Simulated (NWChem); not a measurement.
Molecule: C₂H₇NSi; SMILES C/N=C\[SiH3]

Results from NWChem. Pople sets run with spherical d functions. All runs use the structure optimised with B3LYP/6-31G* (spherical d). Level: B3LYP/6-31G* with SMD (1 M gas to 1 M solution), gas-phase geometry. Reactions with the solvent are ignored.

Estimate the computed values for solvent water. Quantities: solvation free energy (kcal/mol); cavity-dispersion-structure term (kcal/mol); dipole in solution (D).

The solvation free energy (kcal/mol) is -1.4. The cavity-dispersion-structure term (kcal/mol) comes out as 1.8 and the dipole in solution (D) is 1.29.
